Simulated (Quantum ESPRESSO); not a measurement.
Field gradients of Rb₂LiYCl₆ from PBE PAW (JTH datasets; density from pw.x of a modified build of Quantum ESPRESSO, gradients reconstructed from it by a script). The input of pw.x:

```
&CONTROL
  calculation = 'scf'
  prefix = 'x'
  pseudo_dir = './pseudo'
  outdir = './out'
  tprnfor = .true.
/
&SYSTEM
  ibrav = 0
  nat = 10
  ntyp = 4
  ecutwfc = 50
  ecutrho = 200
  occupations = 'fixed'
  nbnd = 41
/
&ELECTRONS
  conv_thr = 1e-11
/
ATOMIC_SPECIES
Rb 85.468 Rb.GGA_PBE-JTH.UPF
Li 6.940 Li.GGA_PBE-JTH.UPF
Y 88.906 Y.GGA_PBE-JTH.UPF
Cl 35.450 Cl.GGA_PBE-JTH.UPF
CELL_PARAMETERS angstrom
    0.000000000000     5.292576750000     5.135371500000
    5.292576750000     0.000000000000     5.135371500000
    5.292576750000     5.292576750000     0.000000000000
ATOMIC_POSITIONS crystal
Rb     0.750000000000     0.750000000000     0.750000000000
Rb     0.250000000000     0.250000000000     0.250000000000
Li     0.500000000000     0.500000000000     0.500000000000
Y     -0.000000000000    -0.000000000000    -0.000000000000
Cl     0.750814979600     0.249185020400     0.249185020400
Cl     0.249185020400     0.750814979600     0.750814979600
Cl     0.249185020400     0.750814979600     0.249185020400
Cl     0.750814979600     0.249185020400     0.750814979600
Cl     0.255501647500     0.255501647500     0.744498352500
Cl     0.744498352500     0.744498352500     0.255501647500
K_POINTS automatic
4 4 4 0 0 0
```
The cell was made here from a computed Materials Project entry: strained by -2 % along the cube axis and by +1 % across it, atoms relaxed (PBE without dispersion, pw.x of Quantum ESPRESSO, symmetry kept). The parent is Rb2LiYCl6 in Fm-3m; whether this form has been observed was not checked. Stability against distortions was not tested. The run has no spin polarisation.

Vzz is the sum of three terms, each taken along its main axis: the smooth valence density, the ions (nucleus and frozen core) with the augmentation charges of all other spheres, and the all-electron minus smooth density in the atom's own sphere. The split hangs on the datasets.  Cores are frozen. Against all-electron runs on small test molecules, this scheme's |Vzz| missed by −3 to −9 % on Cl. Y had no test against all-electron runs.

```
site                    smooth valence density  ions and other spheres  own sphere  Vzz (a.u.)
----------------------  ----------------------  ----------------------  ----------  ----------
Y (atom 4)                              -0.004                   0.004  (withheld)  (withheld)
Cl1 (atoms 5, 6, 7, 8)                  -0.152                   0.177  (withheld)  (withheld)
Cl2 (atoms 9, 10)                       -0.162                   0.188  (withheld)  (withheld)
```

Question: What belongs in the gaps?

Answer: 
- Y (atom 4), own sphere: -0.031
- Y (atom 4), Vzz (a.u.): -0.031
- Cl1 (atoms 5, 6, 7, 8), own sphere: 0.420
- Cl1 (atoms 5, 6, 7, 8), Vzz (a.u.): 0.446
- Cl2 (atoms 9, 10), own sphere: 0.447
- Cl2 (atoms 9, 10), Vzz (a.u.): 0.473
